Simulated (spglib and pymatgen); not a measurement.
Space group Fm-3m (No. 225); a = 10.454 Å, b = 10.454 Å, c = 10.454 Å, α = 90.00°, β = 90.00°, γ = 90.00°

| atom | site | symmetry | x | y | z |
|---|---|---|---|---|---|
| Re | 4a | m-3m | 0.0000 | 0.0000 | 0.0000 |
| H | 32f | .3m | 0.3071 | 0.3071 | 0.3071 |
| Br | 24e | 4m.m | 0.0000 | 0.0000 | 0.2410 |
| N | 8c | -43m | 0.2500 | 0.2500 | 0.2500 |

### Question
Which reflections appear in the electron diffraction pattern down [010]?

### Answer
one of each Friedel pair, out to 0.57 1/Å (kinematic intensities, thin crystal, no double diffraction; above 0.5 % of the strongest):

```json
[
 {"hkl": "200", "g (1/Å)": "0.191", "d (Å)": "5.227", "I (%)": "18"},
 {"hkl": "002", "g (1/Å)": "0.191", "d (Å)": "5.227", "I (%)": "18"},
 {"hkl": "202", "g (1/Å)": "0.271", "d (Å)": "3.696", "I (%)": "0.9"},
 {"hkl": "2 0 -2", "g (1/Å)": "0.271", "d (Å)": "3.696", "I (%)": "0.9"},
 {"hkl": "400", "g (1/Å)": "0.383", "d (Å)": "2.614", "I (%)": "100"},
 {"hkl": "004", "g (1/Å)": "0.383", "d (Å)": "2.614", "I (%)": "100"},
 {"hkl": "402", "g (1/Å)": "0.428", "d (Å)": "2.338", "I (%)": "9.8"},
 {"hkl": "4 0 -2", "g (1/Å)": "0.428", "d (Å)": "2.338", "I (%)": "9.8"},
 {"hkl": "204", "g (1/Å)": "0.428", "d (Å)": "2.338", "I (%)": "9.8"},
 {"hkl": "2 0 -4", "g (1/Å)": "0.428", "d (Å)": "2.338", "I (%)": "9.8"},
 {"hkl": "404", "g (1/Å)": "0.541", "d (Å)": "1.848", "I (%)": "54"},
 {"hkl": "4 0 -4", "g (1/Å)": "0.541", "d (Å)": "1.848", "I (%)": "54"},
 {"hkl": "600", "g (1/Å)": "0.574", "d (Å)": "1.742", "I (%)": "8.1"},
 {"hkl": "006", "g (1/Å)": "0.574", "d (Å)": "1.742", "I (%)": "8.1"}
]
```

The structure is the DFT-relaxed one (GGA, GGA+U or r2SCAN) of Materials Project entry mp-505791. (spglib and pymatgen; tolerance 0.01 Å.)
